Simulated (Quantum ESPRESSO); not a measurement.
# Hf7CoO16 (HfO248 Co2 d3p43): which magnetic order is lowest, part 2 of 2

Wanted: the moments of Hf7CoO16 (HfO248 Co2 d3p43) and the energy of each order that was tried.

Quantum ESPRESSO 7.5; PBE; plane waves with GBRV 1.5 PBE potentials, no spin-orbit coupling.

So far, absolute magnetization (μB): step 2 (start 1: ferro ++) 10.1.

## Step 3: Run 2, typed as antiferro +−

Contents of pw.in:

```
&CONTROL
  calculation = 'scf'
  prefix = 'pwscf'
  outdir = './tmp'
  pseudo_dir = './pseudo'
  disk_io = 'nowf'
/
&SYSTEM
  ibrav = 0
  celldm(1) = 8
  nat = 48
  ntyp = 4
  ecutwfc = 40
  ecutrho = 280
  nbnd = 245
  occupations = 'smearing'
  smearing = 'fd'
  degauss = 0.00367493
  nspin = 2
  starting_magnetization(1) = 0.1765
  starting_magnetization(2) = 0
  starting_magnetization(3) = -0.1765
  starting_magnetization(4) = 0
/
&ELECTRONS
  conv_thr = 9.6d-08
  electron_maxstep = 150
  mixing_beta = 0.3
/
ATOMIC_SPECIES
Co1    58.9332 co_pbe_v1.2.uspp.F.UPF
Hf    178.4900 hf_pbe_v1.uspp.F.UPF
Co2    58.9332 co_pbe_v1.2.uspp.F.UPF
O      15.9990 o_pbe_v1.2.uspp.F.UPF
CELL_PARAMETERS alat
   2.4174321449275    0.0000000000000    0.0000000000000
   0.0000000000000    2.4448331737346    0.0000000000000
  -0.2002908908703    0.0000000000000    1.2339035233316
ATOMIC_POSITIONS crystal
Co1     0.1377500000    0.0198500000    0.2080000000
Hf      0.3622500000    0.2698500000    0.2920000000
Hf      0.3622500000    0.4801500000    0.7920000000
Co2     0.1377500000    0.2301500000    0.7080000000
O       0.0369500000    0.1659000000    0.3466000000
O       0.4630500000    0.4159000000    0.1534000000
O       0.4630500000    0.3341000000    0.6534000000
O       0.0369500000    0.0841000000    0.8466000000
O       0.2244500000    0.3791000000    0.4800000000
O       0.2755500000    0.1291000000    0.0200000000
O       0.2755500000    0.1209000000    0.5200000000
O       0.2244500000    0.3709000000    0.9800000000
Hf      0.1377500000    0.5198500000    0.2080000000
Hf      0.3622500000    0.7698500000    0.2920000000
Hf      0.3622500000    0.9801500000    0.7920000000
Hf      0.1377500000    0.7301500000    0.7080000000
O       0.0369500000    0.6659000000    0.3466000000
O       0.4630500000    0.9159000000    0.1534000000
O       0.4630500000    0.8341000000    0.6534000000
O       0.0369500000    0.5841000000    0.8466000000
O       0.2244500000    0.8791000000    0.4800000000
O       0.2755500000    0.6291000000    0.0200000000
O       0.2755500000    0.6209000000    0.5200000000
O       0.2244500000    0.8709000000    0.9800000000
Hf      0.6377500000    0.0198500000    0.2080000000
Hf      0.8622500000    0.2698500000    0.2920000000
Hf      0.8622500000    0.4801500000    0.7920000000
Hf      0.6377500000    0.2301500000    0.7080000000
O       0.5369500000    0.1659000000    0.3466000000
O       0.9630500000    0.4159000000    0.1534000000
O       0.9630500000    0.3341000000    0.6534000000
O       0.5369500000    0.0841000000    0.8466000000
O       0.7244500000    0.3791000000    0.4800000000
O       0.7755500000    0.1291000000    0.0200000000
O       0.7755500000    0.1209000000    0.5200000000
O       0.7244500000    0.3709000000    0.9800000000
Hf      0.6377500000    0.5198500000    0.2080000000
Hf      0.8622500000    0.7698500000    0.2920000000
Hf      0.8622500000    0.9801500000    0.7920000000
Hf      0.6377500000    0.7301500000    0.7080000000
O       0.5369500000    0.6659000000    0.3466000000
O       0.9630500000    0.9159000000    0.1534000000
O       0.9630500000    0.8341000000    0.6534000000
O       0.5369500000    0.5841000000    0.8466000000
O       0.7244500000    0.8791000000    0.4800000000
O       0.7755500000    0.6291000000    0.0200000000
O       0.7755500000    0.6209000000    0.5200000000
O       0.7244500000    0.8709000000    0.9800000000
K_POINTS automatic
2 2 3 0 0 0
```

The run is started by

```console
$ OMP_NUM_THREADS=1 mpirun -n 4 pw.x -in pw.in > pw.out
```

Log:

```text
[banner, memory and clock lines left out]
Program PWSCF v.7.5 starts

     one sub-group per band group will be used

     bravais-lattice index     =            0
     lattice parameter (alat)  =       8.0000  a.u.
     unit-cell volume          =    3733.8313 (a.u.)^3
     number of atoms/cell      =           48
     number of atomic types    =            4
     number of electrons       =       394.00
     number of Kohn-Sham states=          245
     kinetic-energy cutoff     =      40.0000  Ry
     charge density cutoff     =     280.0000  Ry
     scf convergence threshold =      9.6E-08
     mixing beta               =       0.3000
     number of iterations used =            8  plain     mixing
     Exchange-correlation= SLA  PW   PBE  PBE
                           (   1   4   3   4   0   0   0)

     celldm(1)=   8.000000  celldm(2)=   0.000000  celldm(3)=   0.000000
     celldm(4)=   0.000000  celldm(5)=   0.000000  celldm(6)=   0.000000

     crystal axes: (cart. coord. in units of alat)
               a(1) = (   2.417432   0.000000   0.000000 )
               a(2) = (   0.000000   2.444833   0.000000 )
               a(3) = (  -0.200291   0.000000   1.233904 )

     reciprocal axes: (cart. coord. in units 2 pi/alat)
               b(1) = (  0.413662 -0.000000  0.067147 )
               b(2) = (  0.000000  0.409026 -0.000000 )
               b(3) = (  0.000000  0.000000  0.810436 )

     PseudoPot. # 1 for Co read from file:
     co_pbe_v1.2.uspp.F.UPF
     Pseudo is Ultrasoft + core correction, Zval = 17.0

     PseudoPot. # 2 for Hf read from file:
     hf_pbe_v1.uspp.F.UPF
     Pseudo is Ultrasoft + core correction, Zval = 12.0

     PseudoPot. # 3 for Co read from file:
     co_pbe_v1.2.uspp.F.UPF
     Pseudo is Ultrasoft + core correction, Zval = 17.0

     PseudoPot. # 4 for O  read from file:
     o_pbe_v1.2.uspp.F.UPF
     Pseudo is Ultrasoft + core correction, Zval =  6.0

     atomic species   valence    mass     pseudopotential
     Co1              17.00    58.93320     Co( 1.00)
     Hf               12.00   178.49000     Hf( 1.00)
     Co2              17.00    58.93320     Co( 1.00)
     O                 6.00    15.99900     O ( 1.00)

     Starting magnetic structure
     atomic species   magnetization
     Co1             0.176
     Hf              0.000
     Co2            -0.176
     O               0.000

     No symmetry found

   Cartesian axes

     site n.     atom                  positions (alat units)
         1        Co1    tau(   1) = (   0.2913408   0.0485299   0.2566519  )
         2        Hf     tau(   2) = (   0.8172299   0.6597382   0.3602998  )
         3        Hf     tau(   3) = (   0.7170844   1.1738866   0.9772516  )
         4        Co2    tau(   4) = (   0.1911953   0.5626784   0.8736037  )
         5        O      tau(   5) = (   0.0199033   0.4055978   0.4276710  )
         6        O      tau(   6) = (   1.0886673   1.0168061   0.1892808  )
         7        O      tau(   7) = (   0.9885219   0.8168188   0.8062326  )
         8        O      tau(   8) = (  -0.0802422   0.2056105   1.0446227  )
         9        O      tau(   9) = (   0.4464530   0.9268363   0.5922737  )
        10        O      tau(  10) = (   0.6621176   0.3156280   0.0246781  )
        11        O      tau(  11) = (   0.5619722   0.2955803   0.6416298  )
        12        O      tau(  12) = (   0.3463076   0.9067886   1.2092255  )
        13        Hf     tau(  13) = (   0.2913408   1.2709465   0.2566519  )
        14        Hf     tau(  14) = (   0.8172299   1.8821548   0.3602998  )
        15        Hf     tau(  15) = (   0.7170844   2.3963032   0.9772516  )
        16        Hf     tau(  16) = (   0.1911953   1.7850949   0.8736037  )
        17        O      tau(  17) = (   0.0199033   1.6280144   0.4276710  )
        18        O      tau(  18) = (   1.0886673   2.2392227   0.1892808  )
        19        O      tau(  19) = (   0.9885219   2.0392354   0.8062326  )
        20        O      tau(  20) = (  -0.0802422   1.4280271   1.0446227  )
        21        O      tau(  21) = (   0.4464530   2.1492528   0.5922737  )
        22        O      tau(  22) = (   0.6621176   1.5380445   0.0246781  )
        23        O      tau(  23) = (   0.5619722   1.5179969   0.6416298  )
        24        O      tau(  24) = (   0.3463076   2.1292052   1.2092255  )
        25        Hf     tau(  25) = (   1.5000568   0.0485299   0.2566519  )
        26        Hf     tau(  26) = (   2.0259459   0.6597382   0.3602998  )
        27        Hf     tau(  27) = (   1.9258005   1.1738866   0.9772516  )
        28        Hf     tau(  28) = (   1.3999114   0.5626784   0.8736037  )
        29        O      tau(  29) = (   1.2286194   0.4055978   0.4276710  )
        30        O      tau(  30) = (   2.2973834   1.0168061   0.1892808  )
        31        O      tau(  31) = (   2.1972380   0.8168188   0.8062326  )
        32        O      tau(  32) = (   1.1284739   0.2056105   1.0446227  )
        33        O      tau(  33) = (   1.6551691   0.9268363   0.5922737  )
        34        O      tau(  34) = (   1.8708337   0.3156280   0.0246781  )
        35        O      tau(  35) = (   1.7706882   0.2955803   0.6416298  )
[...]
46        O      tau(  46) = (   1.8708337   1.5380445   0.0246781  )
        47        O      tau(  47) = (   1.7706882   1.5179969   0.6416298  )
        48        O      tau(  48) = (   1.5550236   2.1292052   1.2092255  )

     number of k points=     8  Fermi-Dirac smearing, width (Ry)=  0.0037
                       cart. coord. in units 2pi/alat
        k(    1) = (   0.0000000   0.0000000   0.0000000), wk =   0.0833333
        k(    2) = (   0.0000000   0.0000000   0.2701454), wk =   0.1666667
        k(    3) = (   0.0000000  -0.2045129   0.0000000), wk =   0.0833333
        k(    4) = (   0.0000000  -0.2045129   0.2701454), wk =   0.1666667
        k(    5) = (  -0.2068310   0.0000000  -0.0335734), wk =   0.0833333
        k(    6) = (  -0.2068310   0.0000000   0.2365719), wk =   0.1666667
        k(    7) = (  -0.2068310  -0.2045129  -0.0335734), wk =   0.0833333
        k(    8) = (  -0.2068310  -0.2045129   0.2365719), wk =   0.1666667

     Dense  grid:   295461 G-vectors     FFT dimensions: ( 108, 108,  54)

     Smooth grid:   127595 G-vectors     FFT dimensions: (  80,  80,  45)

     Check: negative core charge=   -0.000005
     Generating pointlists ...
     new r_m :   0.1980 (alat units)  1.5841 (a.u.) for type    1
     new r_m :   0.1980 (alat units)  1.5841 (a.u.) for type    2
     new r_m :   0.1980 (alat units)  1.5841 (a.u.) for type    3
     new r_m :   0.1980 (alat units)  1.5841 (a.u.) for type    4

     Initial potential from superposition of free atoms

     starting charge     363.9999, renormalised to     394.0000

     negative rho (up, down):  8.147E-01 8.147E-01
     Starting wfcs are  336 randomized atomic wfcs

     Self-consistent Calculation

     iteration #  1     ecut=    40.00 Ry     beta= 0.30
     Davidson diagonalization with overlap
     ethr =  1.00E-02,  avg # of iterations =  2.0

     negative rho (up, down):  7.914E-01 7.914E-01

     total energy              =   -3761.00832973 Ry
     estimated scf accuracy    <     274.84482057 Ry

     total magnetization       =     0.00 Bohr mag/cell
     absolute magnetization    =     0.24 Bohr mag/cell

     iteration #  2     ecut=    40.00 Ry     beta= 0.30
     Davidson diagonalization with overlap
     ethr =  1.00E-02,  avg # of iterations =  6.7

     negative rho (up, down):  7.869E-01 7.869E-01

     total energy              =   -3709.76986408 Ry
     estimated scf accuracy    <    2185.49430867 Ry

     total magnetization       =     0.00 Bohr mag/cell
     absolute magnetization    =     0.62 Bohr mag/cell

     [... further iterations left out ...]

     iteration # 26     ecut=    40.00 Ry     beta= 0.30
     Davidson diagonalization with overlap
     ethr =  9.16E-11,  avg # of iterations =  2.0

     negative rho (up, down):  8.057E-01 8.057E-01

     total energy              =   -3862.32451028 Ry
     estimated scf accuracy    <       0.00000031 Ry

     total magnetization       =     0.00 Bohr mag/cell
     absolute magnetization    =     8.35 Bohr mag/cell

     iteration # 27     ecut=    40.00 Ry     beta= 0.30
     Davidson diagonalization with overlap
     ethr =  7.89E-11,  avg # of iterations =  1.5

     negative rho (up, down):  8.057E-01 8.057E-01

     Magnetic moment per site  (integrated on atomic sphere of radius R)
     atom   1 (R=0.198)  charge= 14.1705  magn=  2.9128
     atom   2 (R=0.198)  charge=  7.4079  magn= -0.0011
     atom   3 (R=0.198)  charge=  7.4088  magn= -0.0002
     atom   4 (R=0.198)  charge= 14.1707  magn= -2.9127
     atom   5 (R=0.198)  charge=  5.4654  magn=  0.1813
     atom   6 (R=0.198)  charge=  5.6793  magn= -0.0135
     atom   7 (R=0.198)  charge=  5.6794  magn=  0.0016
     atom   8 (R=0.198)  charge=  5.4654  magn= -0.1814
     atom   9 (R=0.198)  charge=  5.5992  magn= -0.1034
     atom  10 (R=0.198)  charge=  5.5143  magn=  0.0276
     atom  11 (R=0.198)  charge=  5.5143  magn= -0.0276
     atom  12 (R=0.198)  charge=  5.5759  magn= -0.1679
     atom  13 (R=0.198)  charge=  7.4099  magn= -0.0023
     atom  14 (R=0.198)  charge=  7.4088  magn=  0.0002
     atom  15 (R=0.198)  charge=  7.4079  magn=  0.0011
     atom  16 (R=0.198)  charge=  7.4099  magn=  0.0023
     atom  17 (R=0.198)  charge=  5.6768  magn=  0.0111
     atom  18 (R=0.198)  charge=  5.6794  magn= -0.0016
     atom  19 (R=0.198)  charge=  5.6793  magn=  0.0135
     atom  20 (R=0.198)  charge=  5.6768  magn= -0.0112
     atom  21 (R=0.198)  charge=  5.5759  magn=  0.1679
     atom  22 (R=0.198)  charge=  5.6613  magn=  0.0006
     atom  23 (R=0.198)  charge=  5.6613  magn= -0.0006
     atom  24 (R=0.198)  charge=  5.5992  magn=  0.1034
[...]
atom  33 (R=0.198)  charge=  5.6607  magn= -0.0080
     atom  34 (R=0.198)  charge=  5.6597  magn=  0.0028
     atom  35 (R=0.198)  charge=  5.6597  magn= -0.0029
     atom  36 (R=0.198)  charge=  5.6626  magn=  0.0021
     atom  37 (R=0.198)  charge=  7.4100  magn= -0.0005
     atom  38 (R=0.198)  charge=  7.4112  magn=  0.0027
     atom  39 (R=0.198)  charge=  7.4105  magn= -0.0022
     atom  40 (R=0.198)  charge=  7.4100  magn=  0.0005
     atom  41 (R=0.198)  charge=  5.6814  magn=  0.0027
     atom  42 (R=0.198)  charge=  5.5788  magn=  0.1950
     atom  43 (R=0.198)  charge=  5.6738  magn= -0.0080
     atom  44 (R=0.198)  charge=  5.6814  magn= -0.0027
     atom  45 (R=0.198)  charge=  5.6626  magn= -0.0021
     atom  46 (R=0.198)  charge=  5.6617  magn= -0.0049
     atom  47 (R=0.198)  charge=  5.6617  magn=  0.0049
     atom  48 (R=0.198)  charge=  5.6607  magn=  0.0080

     End of self-consistent calculation

     [... lines left out ...]
     the Fermi energy is    10.3664 ev

!    total energy              =   -3862.32451031 Ry
     estimated scf accuracy    <       0.00000009 Ry
     smearing contrib. (-TS)   =      -0.00209482 Ry
     internal energy E=F+TS    =   -3862.32241549 Ry

     The total energy is F=E-TS. E is the sum of the following terms:
     one-electron contribution =   -1010.87590962 Ry
     hartree contribution      =     724.26722000 Ry
     xc contribution           =   -1361.52179839 Ry
     ewald contribution        =   -2214.19192748 Ry

     total magnetization       =     0.00 Bohr mag/cell
     absolute magnetization    =     8.35 Bohr mag/cell

     convergence has been achieved in  27 iterations
```

Wall time 34 min (4 MPI ranks of Intel Xeon at 2.70GHz, shared host); peak memory 3.5 GiB.

Spin moment in the atom's sphere by element, in μB:

| element | atoms | mean | spread (r.m.s.) | least | largest |
| --- | --- | --- | --- | --- | --- |
| Co | 2 | 0.00 | 2.91 | -2.91 | 2.91 |
| Hf | 14 | 0.00 | 0.00 | 0.00 | 0.00 |
| O | 32 | 0.00 | 0.08 | -0.20 | 0.20 |

The atoms farthest from the mean of their element:

| atom | x, y, z (Å) | spin moment in the atom's sphere (μB) |
| --- | --- | --- |
| Co1 | 1.23, 0.21, 1.09 | 2.91 |
| Co4 | 0.81, 2.38, 3.70 | -2.91 |
| O42 | 9.73, 9.48, 0.80 | 0.20 |
| O31 | 9.30, 3.46, 3.41 | -0.20 |
| O8 | -0.34, 0.87, 4.42 | -0.18 |
| O5 | 0.08, 1.72, 1.81 | 0.18 |
| O21 | 1.89, 9.10, 2.51 | 0.17 |
| O12 | 1.47, 3.84, 5.12 | -0.17 |

This step gave:

```yaml
smearing_term_ts: 0.02850 eV
magnetization: 0 μB
absolute_magnetization: 8.347 μB
final_state: antiferromagnetic
```

## Step 4: Ranking

An order is kept where moments of 0.15 μB or more survive with the typed signs; meshes match where a doubled cell samples the same k points as the first cell.

Orders:

| start | final state | typed order kept | energy over the lowest (meV a seeded atom) | largest site moment (μB) | net moment (μB a cell of the first run) | mesh matched | CPU time (s) |
| --- | --- | --- | --- | --- | --- | --- | --- |
| ferro ++ | ferromagnetic | yes | 11.12 | 2.984 | 9.928 | yes | 8893 |
| antiferro +- | antiferromagnetic | yes | 0 | 2.913 | 0 | yes | 8229 |

## Step 5: Summary of results

| Quantity | Value |
| --- | --- |
| lowest state found | antiferromagnetic (from antiferro +-) |
| largest site moment | 2.91 μB |
| next state with moments | ferromagnetic, 11.1 meV a seeded atom higher |

In words: The smearing terms TS of the orders run from 14 to 22 meV a seeded atom, so the differences would change at a smaller width: an order with a larger TS is lowered more by the smearing. Only these 2 starts were compared; other wavevectors, canted and longer-period orders were not. No Hubbard term acts here. In such compounds local and semilocal functionals without one often delocalise the d electrons, and can shrink or lose moments and miss the size, sign and order of the couplings. The smearing term is large for its width, so states at the Fermi level are partly filled: at this level the cell is a metal or has a gap of a few widths at most.

[Logs and program files are shortened in this print: banners, set-up blocks, solver, clock and traceback lines can be left out without a mark of their own.]

[Logs are printed without paths, hosts, clocks, repeated set-up lines and the standing remarks that a program may print on its own settings, such as how far it seeks lower states.]

[Hosts, paths, dates, database ids (printed as entryN), source tags and the programs' standing remarks are cut or masked in the printed files.]

[Where a cell is said to come from a database of computed structures, the database is the Materials Project.]
